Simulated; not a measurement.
Troubleshooting the program: a failed run on Li2In2GeSe6 (Cc, 22 atoms in the cell). The aim is a self-consistent single point with DFT, r2SCAN, plane waves, default PAW files made with PBE.

Cell that was meant: a = 7.4424 Å, b = 7.4424 Å, c = 12.7902 Å, α = 107.02°, β = 107.02°, γ = 60.72°.

Part of the input:

Input for a build of the program from before 0.2:
```yaml
    - [6.42173200, 3.76175000, 0.00000000]
    - [-4.33797400, 0.00000000, 12.03205100]
  atoms:
    - { symbol: Li, position_ang: [0.98469382, 0.59670007, 0.34350302] }
    - { symbol: Li, position_ang: [0.59669913, 0.98470201, 0.84349490] }
    - { symbol: Li, position_ang: [0.39899968, 0.59700101, 0.99489420] }
    - { symbol: Li, position_ang: [0.59700101, 0.39899754, 0.49490232] }
    - { symbol: In, position_ang: [0.07068553, 0.88753977, 0.68822129] }
    - { symbol: In, position_ang: [0.88754067, 0.07068328, 0.18821737] }
    - { symbol: In, position_ang: [0.08475076, 0.22697271, 0.99203057] }
    - { symbol: In, position_ang: [0.22697085, 0.08475223, 0.49202666] }
    - { symbol: Ge, position_ang: [0.99359698, 0.45815858, 0.74773181] }
    - { symbol: Ge, position_ang: [0.45816379, 0.99359855, 0.24772790] }
    - { symbol: Se, position_ang: [0.22918956, 0.74071115, 0.50721111] }
    - { symbol: Se, position_ang: [0.74071061, 0.22919214, 0.00720720] }
    - { symbol: Se, position_ang: [0.87797510, 0.32863024, 0.37845613] }
    - { symbol: Se, position_ang: [0.32863005, 0.87796988, 0.87846004] }
    - { symbol: Se, position_ang: [0.78455942, 0.28066041, 0.69594586] }
    - { symbol: Se, position_ang: [0.28065694, 0.78456187, 0.19594195] }
    - { symbol: Se, position_ang: [0.32127052, 0.27562718, 0.69402073] }
    - { symbol: Se, position_ang: [0.27562926, 0.32126850, 0.19401682] }
    - { symbol: Se, position_ang: [0.78795928, 0.75866222, 0.66544461] }
    - { symbol: Se, position_ang: [0.75866132, 0.78795873, 0.16544070] }
    - { symbol: Se, position_ang: [0.03771780, 0.56565811, 0.94130345] }
    - { symbol: Se, position_ang: [0.56565922, 0.03771907, 0.44129953] }
kpoints:
  mp_grid: { grid: [2, 2, 1] }
hamiltonian:
```

The program printed (abridged):

```
WARN basis.ecutwfc = 500 eV, the default
WARN dft: RAYON_NUM_THREADS=1 ignored (pool sized by the plan → 1); use --threads N
scf.n_bands auto-derived: 174, from the close of a first SCF at 171 (N_el = 284.0; filled up to band 142; 171 by the electrons, moments and atoms)
Pseudopotentials: kind: paw
Pseudopotential: Li, paw, valence charge 3
Pseudopotential: In, paw, valence charge 13
Pseudopotential: Ge, paw, valence charge 14
Pseudopotential: Se, paw, valence charge 16
Error: SCF: the overlap matrix is not positive definite, so this SCF or pass stopped before solving anything: energies and bands computed with it would not be physical. With PAW pseudopotential files every eigenvalue of that matrix must be above 0; at 4 of 4 k-points the lowest is not, and the worst, at k-point 0 (counted from zero), is -2.7e-1 (as computed, with no allowance for rounding). The cause is the files, the structure or the cutoff, not the eigensolver. Where the projector spheres of two atoms overlap (a projector without an augmentation charge has none), move the closest atoms apart or use files with smaller projector spheres; norm-conserving files [...]
```

Q: From the messages shown, name the fault and mend the input.

A: The fault is this: fractional positions typed under position_ang; here the program stops on it instead of giving results. To fix it, make label and numbers agree, by changing either. The program stopped before any SCF iteration.

On the sound input: the starting cell comes from a database of published, mostly measured structures (it also holds non-ambient and calculated ones), without a prior relaxation at this level. Its lattice was rescaled by a random factor within 2.5 % of one.
